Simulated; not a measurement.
# Ba2Ge (model cell, started as cuprite): a soft mode frozen in, part 3 of 3

Which phase does Ba2Ge (model cell, started as cuprite) fall into along its unstable mode, and how much energy does it gain?

DFT PBEsol, scalar-relativistic, plane waves, PAW.

So far. Step 5 (Energy along the mode, all amplitudes (two of the runs …): The lowest of the steps tried is the last one, at 0.6 Å, 99.3 meV/atom below the parent; the bottom of the well need not coincide with a step. Step 7 (The new phase in its own primitive cell): The largest force component left is 0.39 meV/Å and the pressure is 0.000 GPa, within the tolerances set. The cell now holds 37.60 Å³/atom. The relaxed cell has a = 5.203, c = 8.335 Å (conventional setting).

The structure was built from a prototype and need not be the compound's stable phase.

## Step 8: Modes of the new phase, k-mesh 8×8×4

A relaxed structure may still be a saddle point, so its zone-centre modes are computed. No field response is asked, since the mesh shows no gap.

The input, input.yaml:

```yaml
crystal:
  lattice:
    - [5.2025533276, 0.0, 0.0]
    - [0.0, 5.2025533276, 0.0]
    - [0.0, 0.0, 8.3345831007]
  atoms:
    - { symbol: Ge, position: [0.5, 0.0, 0.7544428552] }
    - { symbol: Ge, position: [0.0, 0.5, 0.2455571448] }
    - { symbol: Ba, position: [0.0, 0.5, 0.6245072599] }
    - { symbol: Ba, position: [0.5, 0.5, 0.0] }
    - { symbol: Ba, position: [0.5, 0.0, 0.3754927401] }
    - { symbol: Ba, position: [0.0, 0.0, 0.0] }
kpoints:
  mp_grid: { grid: [8, 8, 4] }
hamiltonian:
  xc: pbesol
scf:
  occupations: { method: methfessel_paxton, width: 0.2 }
output:
  eigenvalues: true
phonons:
  method: dfpt
```

The run is started by

```sh
dft run input.yaml --threads 8 --pin off --max-ram 14336MiB --backend cpu --events-out ev --progress --plain --runs-dir out
```

Numbers of over 12 decimals in the logs are rounded to 6 here.

Log:

```text
zone centre: on kpoints.mp_grid the ground state, and the responses unless they are solved on pairs of k-points, stand on 75 of the mesh's 256 k-points, reduced under 4 symmetry operations, with k and −k counted as one. Each operation leaves every solved displacement unchanged or reverses it
[...]
Crystal: 6 atoms, lattice volume = 225.589 Å³
Basis set: ecut = 420 eV, 4443 PW (Γ), exchange–correlation on 72×72×120 points (8 copies of the dense FFT grid, shifted against one another)
Bands: 41, of which v1, the nominal top of the filled ones, is band 34 counted from 1 (33 counted from 0)
Symmetry: 16 space group operations
k-points: 75 of 256 (irreducible under 4 space group operations, time reversal used)
[...]
SCF iter   1: F=—  HF=-31960.306925 eV  |F-HF|=—  |Δ(HF+E_count)|=         —  Δρ=2.39e-3  dr2=3.26e-2  ethr=1.77e-3  ⟨swp⟩=10.8  Hψ=14423  notcnv=0
[...]
SCF iter  11: F=-31960.300205 eV  HF=-31960.300205 eV  |F-HF|=3.64e-12  |Δ(HF+E_count)|=  3.64e-12  S|Δr|=    0.00e0  Δρ=2.53e-8  dr2=2.76e-12  ethr=1.00e-12  ⟨swp⟩=8.1  Hψ=16067  notcnv=0
SCF 1 converged in 11 iterations: F = -31960.300205 eV  dr2 = 2.76e-12
[...]
DFPT response loops at Γ: preconditioner auto → Kerker (q_TF=auto, 2.234 Å⁻¹) (partly filled bands, converged f_vac=0.000); β = 1.00, the filter's whole step (`scf.mixing.beta` (0.50) is not read by the response loops under this deck's `scf.mixing.preconditioner`; to damp them name `kerker` or `kerker_dos`, under which they read `scf.mixing.beta`, and type it under 1.00, their step now; both keys bind the ground state too); Broyden in place of MSR1
SCF converged after 11 iterations
[...]
Free energy (F): -31960.300205 eV
[...]
Internal energy: -31960.304469 eV  (E = F + TS)
E sigma→0 (E₀):  -31960.301271 eV
Entropy (-TS):   0.004264 eV (0.711 meV/atom)
Fermi energy:    8.454259 eV
[...]
--- Band table (eV; the first three rows and the last of 75) ---
  k-point 0: bands = [... 30 lower, 7.0791, 7.0791, 8.2134, 8.5310, 8.6045, 8.6045, 8.6288, 8.7682, ... 3 higher]
  k-point 1: bands = [... 30 lower, 7.2006, 7.2006, 8.3613, 8.4670, 8.4670, 8.5502, 8.6864, 9.6470, ... 3 higher]
  k-point 2: bands = [... 30 lower, 7.3697, 7.3697, 8.2558, 8.2558, 8.5705, 8.5884, 9.0271, 9.5773, ... 3 higher]
  k-point 74: bands = [... 30 lower, 7.8632, 7.8632, 8.0407, 8.0407, 8.9639, 8.9639, 9.4333, 9.4333, ... 3 higher]
--- Phonons (Γ-DFPT): 6 representative perturbations + reference, on 75 of 256 k-points (Σ response iterations 20) ---
  k mesh reduced under 4 symmetry operations, with k and −k counted as one. Each operation leaves every solved displacement unchanged or reverses it
  ASR residual: 1.389e-4 → 0.000e0 eV/Å²; symmetrization residual: 6.017e-6 eV/Å²
  ASR residual per site (eV/Å²): 2.37e-5 2.37e-5 2.39e-5 1.39e-4 2.39e-5 1.39e-4
[...]
non-analytic LO–TO correction: not included (Born effective charges unavailable; polar crystals: no LO–TO splitting at Γ)
```

Elapsed: 68 s, on 8 threads of Arm Neoverse V2, shared host; peak memory 3.1 GiB; 8.5 min of CPU time.

Numbers from this step:

```yaml
sum_rule_residual_before_enforcement: 1.39e-4 eV/Å²
point_group: 4/mmm
highest_optical_mode_at_the_zone_centre_no_lo_to_term: 148.3 cm⁻¹
lowest_optical_zone_centre_mode: 24.86 cm⁻¹
```

Patterns of degenerate modes are one choice out of their space. Modes at Γ, with each element's share of the kinetic energy:

```tsv
mode	frequency (cm⁻¹)	symmetry	Ge %	Ba %
1	0.0	acoustic	21	79
2	0.0	acoustic	21	79
3	0.0	acoustic	21	79
4	24.9	Eu	18	82
5	24.9	Eu	18	82
6	28.4	Eg	46	54
7	28.4	Eg	46	54
8	47.7	B1g	0	100
9	62.4	Eg	11	89
10	62.4	Eg	11	89
11	83.6	A1g	9	91
12	104.0	A2u	1	99
13	109.2	Eu	61	39
14	109.2	Eu	61	39
15	112.9	Eg	43	57
16	112.9	Eg	43	57
17	137.8	A2u	78	22
18	148.3	A1g	91	9
```

Displacements in mode 4 (24.9 cm⁻¹), the largest set to 1:
```
Ge1  0.01 -0.76  0.00
Ge2  0.01 -0.76  0.00
Ba3 -0.02  1.00  0.00
Ba4  0.01 -0.60  0.00
Ba5 -0.02  1.00  0.00
Ba6  0.01 -0.60  0.00
```

Displacements in mode 13 (109.2 cm⁻¹), the largest set to 1:
```
Ge1  0.00  1.00  0.00
Ge2  0.00  1.00  0.00
Ba3  0.00  0.05  0.00
Ba4  0.00 -0.58  0.00
Ba5  0.00  0.05  0.00
Ba6  0.00 -0.58  0.00
```

Before it was imposed, the acoustic sum rule was missed by 1.4e-4 eV/Å². Small misses are needed for a sound result but don't prove that mesh and cutoff are converged. The lowest optical mode is real, 24.9 cm⁻¹.

## Step 9: Results

| Item | Value |
| --- | --- |
| unstable mode of the parent | q = (0, 0, 0), 62i cm⁻¹ |
| depth at the lowest point sampled | 99.3 meV/atom |
| largest atomic shift at that point | 0.6 Å |
| space group reached (within 0.01 Å) | P4/nmm |
| energy gained over the parent (first relaxation, on the mesh of the frozen mode) | 605 meV/atom |
| volume per atom, phase reached | 37.6 Å³ |
| lowest optical zone-centre mode, phase reached | 24.9 cm⁻¹ |
| highest optical mode at the zone centre (no LO-TO term), phase reached | 148 cm⁻¹ |

**Reading.** Along this mode the structure falls into P4/nmm, 605 meV/atom below the parent. At the parent's cell the well is 99.33 meV/atom deep on the steps tried, with its lowest point at a shift of 0.6 Å. That is the last step tried, so the steps alone don't bracket the bottom of the well. Relaxing atoms and cell changes the gain by +505.74 meV/atom against the lowest step (energies at zero smearing). Most of the total comes from this relaxation. The new phase has no imaginary mode at the zone centre of its cell; other wavevectors were not checked. Of the 6 patterns followed to their end from this parent, this one ends 1.60 meV/atom above the lowest, Fm-3m. Each path keeps the symmetry of its pattern, so a lower phase may lie along a pattern not tried. With no gap, or one that is small against the smearing, the frequencies hang on the k mesh and the smearing, most of all near Kohn anomalies. Spin-orbit coupling is left out, which can matter for the heavy elements here. The starting cell was built on a prototype and not taken from a measurement, so the phase need not exist.

[Logs are printed without paths, hosts, clocks, repeated set-up lines and the standing remarks that a program may print on its own settings, such as how far it seeks lower states.]

[Hosts, paths, dates, database ids (printed as entryN), source tags and the programs' standing remarks are cut or masked in the printed files.]
